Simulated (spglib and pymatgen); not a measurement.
```
TeO3
1.0
    2.58459    -4.47419     0.00000
    2.58459     4.47419     0.00000
   -1.63800     0.00000     4.80206
Te O
2 6
Cartesian
  2.58459   2.98473   0.00000
  2.58459  -2.98473   0.00000
 -0.03178   1.69473   3.72563
  3.56295  -1.69473   1.07643
  3.56295   1.69473   1.07643
 -0.03178  -1.69473   3.72563
  0.61906   0.00000   1.08354
  2.91211   0.00000   3.71852
```

Question: Give the reciprocal lattice vectors (with 2π) and the volume of the Brillouin zone.

Answer: rows in 1/Å:
```
 1.2155  -0.7022   0.4146
 1.2155   0.7022   0.4146
 0.0000   0.0000   1.3084
```

Zone volume 2.233 Å⁻³.

Question: Reduce the Γ-centred 5×5×5 Monkhorst–Pack mesh by symmetry and time reversal: how many points are left?

Answer: 39 of 125.

The structure is the DFT-relaxed one (GGA, GGA+U or r2SCAN) of Materials Project entry mp-1101301. By spglib and pymatgen, symprec 0.01 Å.
